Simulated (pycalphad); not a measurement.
Source of the numbers: pycalphad with the COST 507 light-alloy database (1999); pressure 1 atm. No gas phase is included, though pure Li and Mg would boil below 1377 °C. These are 1990s assessments: newer ones move some temperatures and phases. Not assessed as a whole: an extrapolation from subsystems, which can miss ternary compounds. Diffusion is slow at the low end, where real alloys seldom reach equilibrium.

Mg-2.105Li-0.2427Al-34.29Cu (wt.%): equilibrium cooling sequence

```tsv
T (°C)	phases above	phases below
508.8	LIQUID	CUMG2 + LIQUID
506.2	CUMG2 + LIQUID	BCC_A2 + CUMG2 + LIQUID
501.0	BCC_A2 + CUMG2 + LIQUID	BCC_A2 + CUMG2 + HCP_A3 + LIQUID
498.6	BCC_A2 + CUMG2 + HCP_A3 + LIQUID	CUMG2 + HCP_A3 + LAVES_C15 + LIQUID
498.1	CUMG2 + HCP_A3 + LAVES_C15 + LIQUID	CUMG2 + HCP_A3 + LAVES_C15
```

Changes were sought between steps of 25 K, so a narrower field can be missed.

Database names, with the compositions (at.%) that they take in these runs: CUMG2: Mg 67 Cu 33; LAVES_C15: Cu 46-49 Mg 33 Al 17-21. BCC_A2 is bcc; HCP_A3 is hcp.
